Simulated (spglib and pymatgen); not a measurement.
```cif
data_B4HfZr
_chemical_formula_sum 'Zr1 Hf1 B4'
_space_group_name_H-M_alt 'Pmmm'
_space_group_IT_number 47
_space_group_name_Hall '-P 2 2'
_cell_length_a 3.14973
_cell_length_b 3.51672
_cell_length_c 5.45682
_cell_angle_alpha 90.000
_cell_angle_beta 90.000
_cell_angle_gamma 90.000
loop_
_atom_site_label
_atom_site_type_symbol
_atom_site_symmetry_multiplicity
_atom_site_Wyckoff_symbol
_atom_site_fract_x
_atom_site_fract_y
_atom_site_fract_z
_atom_site_occupancy
Zr1 Zr 1 d 0.50000 0.00000 0.50000 1
Hf1 Hf 1 a 0.00000 0.00000 0.00000 1
B1 B 2 r 0.00000 0.50000 0.33158 1
B2 B 2 t 0.50000 0.50000 0.16513 1
```

### Question
List the strongest reflections for Cu Kα radiation (λ = 1.54184 Å).

### Answer
Simulated powder pattern, Cu Kα, λ = 1.54184 Å (kinematic, ideal powder, no thermal factors, no anomalous dispersion; the 30 strongest lines at most, above 1 %, up to 2θ = 90°):

| 2θ (°) | d (Å) | I/Imax (%) | hkl |
|---|---|---|---|
| 16.24 | 5.457 | 14 | (001) |
| 25.33 | 3.517 | 41 | (010) |
| 28.34 | 3.150 | 4.1 | (100) |
| 30.23 | 2.956 | 7.1 | (011) |
| 32.83 | 2.728 | 26 | (002) |
| 32.83 | 2.728 | 51 | (101) |
| 38.36 | 2.346 | 4.0 | (110) |
| 41.91 | 2.156 | 100 | (111)+(012) |
| 43.90 | 2.062 | 2.8 | (102) |
| 51.36 | 1.779 | 3.7 | (112) |
| 52.01 | 1.758 | 9.7 | (020) |
| 54.86 | 1.674 | 1.5 | (021) |
| 57.00 | 1.616 | 1.4 | (013) |
| 58.61 | 1.575 | 14 | (103) |
| 58.62 | 1.575 | 6.8 | (200) |
| 60.28 | 1.535 | 1.2 | (120) |
| 61.26 | 1.513 | 1.1 | (201) |
| 62.88 | 1.478 | 25 | (121)+(022) |
| 64.86 | 1.438 | 14 | (113) |
| 64.87 | 1.437 | 6.8 | (210) |
| 67.37 | 1.390 | 1.7 | (211) |
| 68.82 | 1.364 | 3.2 | (004) |
| 68.83 | 1.364 | 6.3 | (202) |
| 70.36 | 1.338 | 1.5 | (122) |
| 74.62 | 1.272 | 6.1 | (014) |
| 74.64 | 1.272 | 12 | (212) |
| 82.16 | 1.173 | 10 | (123) |
| 82.17 | 1.173 | 5.2 | (220) |
| 82.24 | 1.172 | 1.8 | (030) |

Coordinates from mp-1224184 of the Materials Project (computed, not measured). By spglib and pymatgen, symprec 0.01 Å.
